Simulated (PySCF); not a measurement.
C2H6AlF2N, singlet, at a GFN2-xTB geometry (such geometries of metal compounds can be far from the true shape); PBE0/6-31G, polarisability by finite fields (PySCF).

PySCF was given this input:
```python
from pyscf import gto, scf, dft

mol = gto.M(
    atom='''
Al   -0.184613   -0.115447   -0.772653
F     0.289369   -1.485224   -1.548592
F    -1.042584    1.014207   -1.603797
N     0.224777    0.140563    0.940749
C     0.978574   -0.818338    1.726614
C    -0.164801    1.327224    1.679225
H     1.905277   -0.371625    2.102565
H     0.391878   -1.167505    2.583085
H     1.230328   -1.674186    1.101984
H    -0.797492    1.064369    2.533789
H     0.715907    1.860250    2.053269
H    -0.723069    1.991396    1.021022
''',
    basis='6-31g',
    charge=0,
    spin=0,
    verbose=4,
)

mf = dft.RKS(mol)
mf.xc = 'pbe0'
mf.conv_tol = 1e-11
mf.kernel()
h0, z, done = mf.get_hcore(), mol.intor('int1e_r')[2], []
def energy(F):
    f = mf.copy()
    f.scf_summary = {}
    f.get_hcore = lambda *a: h0 + F * z
    e = f.kernel(mf.make_rdm1())
    done.append(f.converged)
    return e
F = 0.02
alpha = -(energy(F) + energy(-F) - 2 * mf.e_tot) / F**2
print('alpha_zz =', alpha)
```

What the program printed (banner, timings and long lists left out):

```
PySCF version 2.14.0

[INPUT] verbose = 4
[INPUT] num. atoms = 12
[INPUT] num. electrons = 56
[INPUT] charge = 0
[INPUT] spin (= nelec alpha-beta = 2S) = 0
[INPUT] symmetry False subgroup None
[INPUT] Mole.unit = angstrom
[INPUT] Symbol           X                Y                Z      unit          X                Y                Z       unit  Magmom
[...]
nuclear repulsion = 301.856112919635
number of shells = 44
number of NR pGTOs = 180
number of NR cGTOs = 70
basis = 6-31g
ecp = {}

******** <class 'pyscf.dft.rks.RKS'> ********
method = RKS
initial guess = minao
damping factor = 0
level_shift factor = 0
DIIS = <class 'pyscf.scf.diis.CDIIS'>
diis_start_cycle = 1
diis_space = 8
diis_damp = 0
SCF conv_tol = 1e-11
SCF conv_tol_grad = None
SCF max_cycles = 50
direct_scf = True
direct_scf_tol = 1e-13
XC library pyscf.dft.libxc version 7.1.2
    S. Lehtola, C. Steigemann, M. J. T. Oliveira, and M. A. L. Marques,  SoftwareX 7, 1–5 (2018)
XC functionals = pbe0
    C. Adamo and V. Barone,  J. Chem. Phys. 110, 6158 (1999)
    M. Ernzerhof and G. E. Scuseria,  J. Chem. Phys. 110, 5029 (1999)
radial grids:
    Treutler-Ahlrichs [JCP 102, 346 (1995); DOI:10.1063/1.469408] (M4) radial grids

becke partition: Becke, JCP 88, 2547 (1988); DOI:10.1063/1.454033
pruning grids: <function nwchem_prune>
grids dens level: 3
symmetrized grids: False
atomic radii adjust function: <function treutler_atomic_radii_adjust>
small_rho_cutoff = 0
Set gradient conv threshold to 3.16228e-06
Initial guess from minao.
tot grids = 148696
init E= -576.593271948563
[...]
cycle= 1 E= -576.121987101415  delta_E= 0.471  |g|= 0.883  |ddm|= 3.05
[...]
cycle= 2 E= -575.966537657867  delta_E= 0.155  |g|= 1.34  |ddm|= 1.66
[...]
cycle= 3 E= -576.266014444125  delta_E= -0.299  |g|= 0.0554  |ddm|= 0.957
[...]
cycle= 4 E= -576.266425060185  delta_E= -0.000411  |g|= 0.0406  |ddm|= 0.0907
[...]
cycle= 5 E= -576.26680242843  delta_E= -0.000377  |g|= 0.00901  |ddm|= 0.0391
[...]
cycle= 6 E= -576.266820353484  delta_E= -1.79e-05  |g|= 0.00111  |ddm|= 0.00673
[...]
cycle= 7 E= -576.266820618443  delta_E= -2.65e-07  |g|= 7.5e-05  |ddm|= 0.00112
[...]
cycle= 8 E= -576.266820620389  delta_E= -1.95e-09  |g|= 1.7e-05  |ddm|= 0.000132
[...]
cycle= 9 E= -576.266820620475  delta_E= -8.66e-11  |g|= 1.86e-06  |ddm|= 3.06e-05
[...]
cycle= 10 E= -576.266820620482  delta_E= -6.37e-12  |g|= 4.11e-07  |ddm|= 4.89e-06
[...]
Extra cycle  E= -576.266820620478  delta_E= 3.41e-12  |g|= 5.23e-07  |ddm|= 9.96e-07
converged SCF energy = -576.266820620478

******** <class 'pyscf.dft.rks.RKS'> ********
method = RKS
initial guess = minao
damping factor = 0
level_shift factor = 0
DIIS = <class 'pyscf.scf.diis.CDIIS'>
diis_start_cycle = 1
diis_space = 8
diis_damp = 0
SCF conv_tol = 1e-11
SCF conv_tol_grad = None
SCF max_cycles = 50
direct_scf = True
direct_scf_tol = 1e-13
XC library pyscf.dft.libxc version 7.1.2
    S. Lehtola, C. Steigemann, M. J. T. Oliveira, and M. A. L. Marques,  SoftwareX 7, 1–5 (2018)
XC functionals = pbe0
    C. Adamo and V. Barone,  J. Chem. Phys. 110, 6158 (1999)
    M. Ernzerhof and G. E. Scuseria,  J. Chem. Phys. 110, 5029 (1999)
radial grids:
    Treutler-Ahlrichs [JCP 102, 346 (1995); DOI:10.1063/1.469408] (M4) radial grids

becke partition: Becke, JCP 88, 2547 (1988); DOI:10.1063/1.454033
pruning grids: <function nwchem_prune>
grids dens level: 3
symmetrized grids: False
atomic radii adjust function: <function treutler_atomic_radii_adjust>
small_rho_cutoff = 0
Overwritten attributes  get_hcore  of <class 'pyscf.dft.rks.RKS'>
Set gradient conv threshold to 3.16228e-06
init E= -576.289032756308
[...]
cycle= 1 E= -576.297155533442  delta_E= -0.00812  |g|= 0.0987  |ddm|= 0.566
[...]
cycle= 2 E= -576.293352831911  delta_E= 0.0038  |g|= 0.168  |ddm|= 0.286
[...]
cycle= 3 E= -576.300006297575  delta_E= -0.00665  |g|= 0.0146  |ddm|= 0.152
[...]
cycle= 4 E= -576.300067095714  delta_E= -6.08e-05  |g|= 0.00419  |ddm|= 0.0251
[...]
cycle= 5 E= -576.300070974027  delta_E= -3.88e-06  |g|= 0.000731  |ddm|= 0.00351
[...]
cycle= 6 E= -576.30007106213  delta_E= -8.81e-08  |g|= 0.000338  |ddm|= 0.000855
[...]
cycle= 7 E= -576.300071084619  delta_E= -2.25e-08  |g|= 7.29e-05  |ddm|= 0.000287
[...]
cycle= 8 E= -576.300071086133  delta_E= -1.51e-09  |g|= 5.82e-06  |ddm|= 0.000102
[...]
cycle= 9 E= -576.300071086137  delta_E= -3.87e-12  |g|= 4.78e-06  |ddm|= 1.3e-05
[...]
cycle= 10 E= -576.300071086146  delta_E= -8.41e-12  |g|= 5.86e-07  |ddm|= 4.88e-06
[...]
Extra cycle  E= -576.300071086142  delta_E= 3.87e-12  |g|= 6.83e-07  |ddm|= 1.91e-06
converged SCF energy = -576.300071086142

******** <class 'pyscf.dft.rks.RKS'> ********
method = RKS
initial guess = minao
damping factor = 0
level_shift factor = 0
DIIS = <class 'pyscf.scf.diis.CDIIS'>
diis_start_cycle = 1
diis_space = 8
diis_damp = 0
SCF conv_tol = 1e-11
SCF conv_tol_grad = None
SCF max_cycles = 50
direct_scf = True
direct_scf_tol = 1e-13
XC library pyscf.dft.libxc version 7.1.2
    S. Lehtola, C. Steigemann, M. J. T. Oliveira, and M. A. L. Marques,  SoftwareX 7, 1–5 (2018)
XC functionals = pbe0
    C. Adamo and V. Barone,  J. Chem. Phys. 110, 6158 (1999)
    M. Ernzerhof and G. E. Scuseria,  J. Chem. Phys. 110, 5029 (1999)
radial grids:
    Treutler-Ahlrichs [JCP 102, 346 (1995); DOI:10.1063/1.469408] (M4) radial grids

becke partition: Becke, JCP 88, 2547 (1988); DOI:10.1063/1.454033
pruning grids: <function nwchem_prune>
grids dens level: 3
symmetrized grids: False
atomic radii adjust function: <function treutler_atomic_radii_adjust>
small_rho_cutoff = 0
Set gradient conv threshold to 3.16228e-06
init E= -576.244608484653
[...]
cycle= 1 E= -576.253837714072  delta_E= -0.00923  |g|= 0.067  |ddm|= 0.56
[...]
cycle= 2 E= -576.253701214012  delta_E= 0.000137  |g|= 0.085  |ddm|= 0.162
[...]
cycle= 3 E= -576.254971129504  delta_E= -0.00127  |g|= 0.0122  |ddm|= 0.0705
[...]
cycle= 4 E= -576.255006853831  delta_E= -3.57e-05  |g|= 0.00269  |ddm|= 0.02
[...]
cycle= 5 E= -576.255008371882  delta_E= -1.52e-06  |g|= 0.000754  |ddm|= 0.00251
[...]
cycle= 6 E= -576.255008485371  delta_E= -1.13e-07  |g|= 0.000177  |ddm|= 0.000826
[...]
cycle= 7 E= -576.255008493191  delta_E= -7.82e-09  |g|= 3.2e-05  |ddm|= 0.000179
[...]
cycle= 8 E= -576.255008493471  delta_E= -2.8e-10  |g|= 1.86e-06  |ddm|= 4.46e-05
[...]
cycle= 9 E= -576.255008493476  delta_E= -4.77e-12  |g|= 1.77e-06  |ddm|= 3.71e-06
[...]
Extra cycle  E= -576.255008493473  delta_E= 2.73e-12  |g|= 2.82e-06  |ddm|= 3.13e-06
converged SCF energy = -576.255008493473
alpha_zz = 53.595846645180245
```
